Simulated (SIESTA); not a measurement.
Variants of one calculation on YP₃O₉ (Cc, 26 atoms in the cell)

```xyz
26
Lattice="7.1049 -3.3702 0.0000 7.1049 3.3702 0.0000 -6.1217 0.0000 7.9733" Properties=species:S:1:pos:R:3 pbc="T T T"
Y      6.2898     1.5720     2.0249
Y      3.2289    -1.5720     6.0115
P      9.4644     0.7067     0.7275
P      6.4036    -0.7067     4.7141
P     -1.8127    -0.5505     7.8153
P      1.2481     0.5505     3.8287
P      7.1669     0.5948     7.3310
P     10.2277    -0.5948     3.3444
O      3.0129    -1.2572     0.4276
O     -0.0480     1.2572     4.4142
O     -1.0658    -1.6965     6.9951
O      1.9951     1.6965     3.0085
O      6.9505    -0.4689     6.1823
O     10.0114     0.4689     2.1957
O      7.9920     0.8827     0.7626
O      4.9311    -0.8827     4.7493
O      3.8713    -0.3162     7.7592
O      6.9321     0.3162     3.7725
O      5.1544    -0.0757     0.9708
O      2.0936     0.0757     4.9575
O     -2.2911     0.4422     6.8288
O      0.7697    -0.4422     2.8421
O     12.9817    -0.0756     0.6472
O      9.9209     0.0756     4.6338
O      1.4016    -2.1547     7.1610
O      4.4624     2.1547     3.1744
```

Base run A: GGA PBEsol, numerical atomic orbitals DZP, PseudoDojo PBEsol standard norm-conserving potentials (rewritten from UPF to PSML) (SIESTA 5.4.2), self-consistent single point.

Its settings: XC.functional = GGA; XC.authors = PBEsol; potentials = PseudoDojo PBEsol standard; PAO.BasisSize = DZP; PAO.EnergyShift = 0.005 Ry; MeshCutoff = 300 Ry; kgrid.MonkhorstPack = 4 4 3 shifted by 0.5 0.5 0.5; OccupationFunction = FD; ElectronicTemperature = 10 K; MaxSCFIterations = 150; SCF.Mixer.Method = Pulay; SCF.Mixer.Weight = 0.25; SCF.Mixer.History = 6; SCF.DM.Tolerance = 1.0E-04.

The starting cell comes from a database of computed structures (which also holds hypothetical and non-ambient phases and stackings), without a prior relaxation at this level. Its lattice was rescaled by a random factor within 2.5 % of one. Values carry the incompleteness of an atom-centred basis. In the base run, with a pressure of about 4 GPa the cell is away from its equilibrium volume at this level. In the base run, forces exceed 1 eV/Å. Another mesh or the band path of this cell gives a smaller gap, so this value is not converged in the mesh.

ΔF is the free energy per atom less that of run A. 

Run A gave: pressure (GPa) 4.36; largest force (eV/Å) 1.414; gap on the mesh (eV) 6.084; k-points 24.

Runs:
- B: MeshCutoff: 300 Ry → 180 Ry
- C: PAO.Polarization.NonPerturbative: default → true
- D: MeshCutoff: 300 Ry → 600 Ry
- E: TimeReversalSymmetryForKpoints: default → false

What does run C change against A?

The free energy goes up by 320 meV/atom, the pressure goes from 4.36 to 5.95 GPa, the largest force goes from 1.414 to 2.745 eV/Å and the gap on the mesh goes from 6.084 to 5.888 eV.

```
run  ΔF (meV/atom)  pressure (GPa)  largest force (eV/Å)  gap on the mesh (eV)  k-points
---  -------------  --------------  --------------------  --------------------  --------
A             0.00            4.36                 1.414                 6.084        24
B             -3.5            4.48                 1.434                 6.084        24
C            320.5            5.95                 2.745                 5.888        24
D            -0.14            4.35                 1.414                 6.084        24
E             0.00            4.36                 1.414                 6.084        48
```
